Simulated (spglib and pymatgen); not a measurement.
```
CELL_PARAMETERS angstrom
      4.57947     0.00000     0.00000
      0.00000     4.57947     0.00000
      0.00000     0.00000     4.57947
ATOMIC_POSITIONS crystal
  Co 0.13683 0.13683 0.13683
  Co 0.36317 0.86317 0.63683
  Co 0.63683 0.36317 0.86317
  Co 0.86317 0.63683 0.36317
  Ge 0.83981 0.83981 0.83981
  Ge 0.66019 0.16019 0.33981
  Ge 0.33981 0.66019 0.16019
  Ge 0.16019 0.33981 0.66019
```

**Question.** Give the reciprocal lattice vectors (with 2π) and the volume of the Brillouin zone.

**Answer.** rows in 1/Å:
```
1.3720  0.0000  0.0000
0.0000  1.3720  0.0000
0.0000  0.0000  1.3720
```

Zone volume 2.583 Å⁻³.

**Question.** Reduce the Γ-centred 10×10×10 Monkhorst–Pack mesh by symmetry and time reversal: how many points are left?

**Answer.** 76 of 1000.

**Question.** Give a standard band path and its points in this reciprocal basis.

**Answer.** One answer among several that fit: the path of Hinuma et al. (seekpath, lattice type cP1): Γ–X, X–M, M–Γ, Γ–R, R–X, R–M, M–X_1.

| point | k1 | k2 | k3 |
|---|---|---|---|
| Γ | 0.0000 | 0.0000 | 0.0000 |
| X | 0.0000 | 0.5000 | 0.0000 |
| M | 0.5000 | 0.5000 | 0.0000 |
| R | 0.5000 | 0.5000 | 0.5000 |
| X_1 | 0.5000 | 0.0000 | 0.0000 |

Structure: Materials Project mp-10692, relaxed with DFT. (spglib and pymatgen; tolerance 0.01 Å.)
